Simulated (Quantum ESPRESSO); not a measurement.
## Electric field gradients in Cs₂LiYI₆

```yaml
crystal:
  lattice:
    - [0.00000, 5.99017, 5.99017]
    - [5.99017, 0.00000, 5.99017]
    - [5.99017, 5.99017, 0.00000]
  atoms:
    - { symbol: Cs, position: [0.75000, 0.75000, 0.75000] }
    - { symbol: Cs, position: [0.25000, 0.25000, 0.25000] }
    - { symbol: Li, position: [0.50000, 0.50000, 0.50000] }
    - { symbol: Y, position: [0.00000, 0.00000, 0.00000] }
    - { symbol: I, position: [0.74862, 0.25138, 0.25138] }
    - { symbol: I, position: [0.25138, 0.74862, 0.74862] }
    - { symbol: I, position: [0.25138, 0.74862, 0.25138] }
    - { symbol: I, position: [0.74862, 0.25138, 0.74862] }
    - { symbol: I, position: [0.25138, 0.25138, 0.74862] }
    - { symbol: I, position: [0.74862, 0.74862, 0.25138] }
```
The cell comes from the Materials Project (a computed structure). It is Cs2LiYI6 in Fm-3m; whether this form has been observed was not checked. Stability against distortions was not tested. The run has no spin polarisation.

Principal values are ordered |Vxx| ≤ |Vyy| ≤ |Vzz|, η = (Vxx − Vyy)/Vzz, and C_Q = eQVzz/h is given by its size. Cores are frozen. I had no test against all-electron runs. Spin–orbit coupling is left out, a limit on I.

Quadrupole moments taken as inputs (sizes, barn, from the tables of PySCF and pymatgen): ¹³³Cs 0.00343, ⁷Li 0.0401, ¹²⁷I 0.696.

**Question.** What do the calculations give at each independent site (field gradients by the PAW reconstruction of the field gradient on a scalar-relativistic PBE ground state (a modified build of Quantum ESPRESSO, JTH datasets), 20 Ha, k-mesh 4×4×4 through Γ)?

**Answer.** 
```csv
site,site symmetry,Vzz (10²¹ V/m²),η_Q,∣C_Q∣ (MHz)
"Cs (atoms 1, 2)",-43m,0,–,0 (¹³³Cs)
Li (atom 3),m-3m,0,–,0 (⁷Li)
Y (atom 4),m-3m,0,–,–
"I (atoms 5, 6, 7, 8, 9, 10)",4mm,18.76,0.00,316 (¹²⁷I)
```
